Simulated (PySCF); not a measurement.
Series GeXY, Y = methyl, computed as singlets and as triplets. Gas-phase values, no solvent. One relaxed conformer stands for each flexible species; it need not be the lowest. Strings in code marks are SMILES.

The HOMO–LUMO gap from two functionals at the same geometries (B3LYP-D3(BJ)/def2-TZVP), both in PySCF: PBE-D3(BJ)/def2-TZVP and B3LYP-D3(BJ)/def2-TZVP. B3LYP has the VWN-RPA correlation part, as in Gaussian. 

```csv
species,PBE-D3(BJ)/def2-TZVP (eV),B3LYP-D3(BJ)/def2-TZVP (eV)
"X = fluoro, multiplicity 1 (`[Ge]([CH3])[F]` (lower singlet))",2.54,4.04
"X = chloro, multiplicity 1 (`[CH3][Ge][Cl]` (lower singlet))",2.32,3.78
"X = hydroxy, multiplicity 1 (`[CH3][Ge][OH]` (lower singlet; C–Ge–O–H torsion 0°))",2.85,4.31
"X = amino, multiplicity 1 (`[Ge]([CH3])[NH2]` (lower singlet))",3.05,4.50
"X = vinyl, multiplicity 1 (`C=[CH][Ge][CH3]` (lower singlet; C–C–Ge–C torsion 180°))",1.95,3.43
"X = AlH2, multiplicity 1 (`[CH3][Ge][AlH2]` (singlet; the order of the spin states depends on the level))",1.11,2.46
```

Over these rows, drawn at random from the members with no instability flagged (it was tested for open shells, ions and some series alone), PBE minus B3LYP-D3(BJ): mean -1.45 eV, from -1.50 eV to -1.35 eV.
